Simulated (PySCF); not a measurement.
Gas-phase reaction: 2 Si2H5 + H2 = 4 SiH3

Computed with PySCF (xtb for GFN2) and rigid-rotor harmonic-oscillator thermochemistry at 1 bar. † marks an energy on the PBE0/def2-TZVP geometry and frequencies; other levels use their own. MP2 freezes the core. 6-31G* has spherical d functions here. Open shells (unrestricted): Si2H5 (multiplicity 2), SiH3 (multiplicity 2); the rest are closed-shell singlets. GFN2 has no spin-polarisation term. B3LYP is the form with VWN-RPA correlation. Si2H5: computed as isolated molecules; such fragments, hydroxides, amides, oligomers or adducts are transient or little studied in the gas. MP2 isn't extrapolated to the basis-set limit; its ΔH°(298 K) is 286.1 kJ in def2-SVP and 314.3 kJ in def2-TZVPP. The harmonic model lacks anharmonicity and excited electronic states, which grow with temperature; levels with a mode under 35 cm⁻¹ are left out. Internal rotation in Si2H5 is treated as a harmonic vibration of one conformer, which makes the entropy rough.

ΔH° and ΔS° at 298 K: B3LYP/6-31G* 302 kJ, 154 J/K; B3LYP/def2-TZVP† 299 kJ, 154 J/K; BLYP/def2-TZVP† 294 kJ, 154 J/K; GFN2-xTB 257 kJ, 152 J/K; M06-2X/def2-TZVP† 312 kJ, 154 J/K; MP2/def2-SVP† 286 kJ, 154 J/K.

Question: With the heat capacities included, give log10 K (1 bar) at 500, 1000, 1200, 1800, 2500 K from B3LYP/6-31G*, B3LYP/def2-TZVP†, BLYP/def2-TZVP†, GFN2-xTB, M06-2X/def2-TZVP†, MP2/def2-SVP†.

Answer: 
| T (K) | B3LYP/6-31G* | B3LYP/def2-TZVP† | BLYP/def2-TZVP† | GFN2-xTB | M06-2X/def2-TZVP† | MP2/def2-SVP† |
|---|---|---|---|---|---|---|
| 500 | -23.7 | -23.3 | -22.8 | -19.0 | -24.7 | -22.0 |
| 1000 | -8.4 | -8.2 | -8.0 | -6.0 | -8.9 | -7.6 |
| 1200 | -5.9 | -5.8 | -5.6 | -4.0 | -6.4 | -5.3 |
| 1800 | -1.9 | -1.9 | -1.7 | -0.6 | -2.2 | -1.5 |
| 2500 | 0.2 | 0.2 | 0.3 | 1.1 | 0.0 | 0.5 |
